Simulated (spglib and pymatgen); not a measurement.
Space group P2₁/m (No. 11); a = 11.042 Å, b = 3.979 Å, c = 11.312 Å, α = γ = 90.00°, β = 108.83°

```csv
atom,site,symmetry,x,y,z
Pr,2e,m,0.5494,0.7500,0.1952
Ho,2e,m,0.1794,0.7500,0.0018
Ho,2e,m,0.0583,0.2500,0.6670
Ho,2e,m,0.3384,0.2500,0.4126
S,2e,m,0.0222,0.2500,0.8882
S,2e,m,0.3028,0.7500,0.2512
S,2e,m,0.1054,0.2500,0.4414
S,2e,m,0.5819,0.2500,0.4072
S,2e,m,0.7664,0.2500,0.2282
S,2e,m,0.3806,0.2500,0.0365
```

Problem. How many optical modes are there at Γ, of which symmetry, and which show in IR and Raman spectra?

Solution. Point group 2/m, 20 atoms in the primitive cell, 60 modes. Γ = 20Ag + 10Bg + 10Au + 20Bu. Acoustic: Au + 2Bu. IR active: 9Au + 18Bu. Raman active: 20Ag + 10Bg. Silent: none. (Labels as in phonopy's character tables, standard setting.)

The structure is the DFT-relaxed one (GGA, GGA+U or r2SCAN) of Materials Project entry mp-1188730. (spglib and pymatgen; tolerance 0.01 Å.)
